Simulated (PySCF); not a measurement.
Gas-phase reaction: SiH2(NH2)2 + H3SiNH2 → 3 NH2 + Si2H5

Computed with PySCF and rigid-rotor harmonic-oscillator thermochemistry at 1 bar. † marks an energy on the PBE0/def2-TZVP geometry and frequencies; other levels use their own. 6-31G* has spherical d functions here. Open shells (unrestricted): NH2 (multiplicity 2), Si2H5 (multiplicity 2); the rest are closed-shell singlets. B3LYP is the form with VWN-RPA correlation. No R ln 2 is added for the mirror-image form of SiH2(NH2)2. SiH2(NH2)2, H3SiNH2, Si2H5: computed as isolated molecules; such fragments, hydroxides, amides, oligomers or adducts are transient or little studied in the gas. The harmonic model lacks anharmonicity and excited electronic states, which grow with temperature; levels with a mode under 35 cm⁻¹ are left out. Internal rotation in SiH2(NH2)2, H3SiNH2, Si2H5 is treated as a harmonic vibration of one conformer, which makes the entropy rough.

ΔH° and ΔS° at 298 K: B3LYP/6-31G* 894 kJ, 326 J/K; B3LYP/def2-TZVP† 928 kJ, 322 J/K; BLYP/def2-TZVP† 909 kJ, 322 J/K; HF/6-31G* 666 kJ, 322 J/K; PBE0/def2-SVP† 927 kJ, 322 J/K; r2SCAN/def2-TZVP† 919 kJ, 322 J/K.

Task: With the heat capacities included, give log10 K (1 bar) at 1200, 1600, 1800, 2000, 2500 K from B3LYP/6-31G*, B3LYP/def2-TZVP†, BLYP/def2-TZVP†, HF/6-31G*, PBE0/def2-SVP†, r2SCAN/def2-TZVP†.

Result: 
```tsv
T (K)	B3LYP/6-31G*	B3LYP/def2-TZVP†	BLYP/def2-TZVP†	HF/6-31G*	PBE0/def2-SVP†	r2SCAN/def2-TZVP†
1200	-21.9	-23.6	-22.8	-12.1	-23.5	-23.2
1600	-12.3	-13.6	-13.0	-5.0	-13.6	-13.3
1800	-9.2	-10.4	-9.8	-2.6	-10.3	-10.1
2000	-6.6	-7.8	-7.3	-0.8	-7.7	-7.5
2500	-2.2	-3.1	-2.7	2.5	-3.1	-2.9
```
